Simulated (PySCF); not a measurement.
disilanyl anion (H₅Si₂), SMILES [SiH2-][SiH3], charge -1.

Geometry optimised at PBE0-D3(BJ)/def2-SVPD.

Calculation: PBE0/def2-TZVPD run with PySCF.

Symmetry labels are those of the subgroup Cs that the program uses (full group Cs).

Problem. List the valence orbital energies around the gap with their symmetry. (The exact figures need the calculation; the answer reports its results.)

Solution. 
```
orbital  symmetry  energy (eV)
-------  --------  -----------
HOMO−7         A'       -93.27
HOMO−6         A'       -10.26
HOMO−5         A'        -8.08
HOMO−4         A"        -4.86
HOMO−3         A'        -4.74
HOMO−2         A"        -3.54
HOMO−1         A'        -2.59
HOMO           A'        -0.61
LUMO           A'         3.90
LUMO+1         A'         4.22
LUMO+2         A"         5.05
LUMO+3         A'         5.19
```
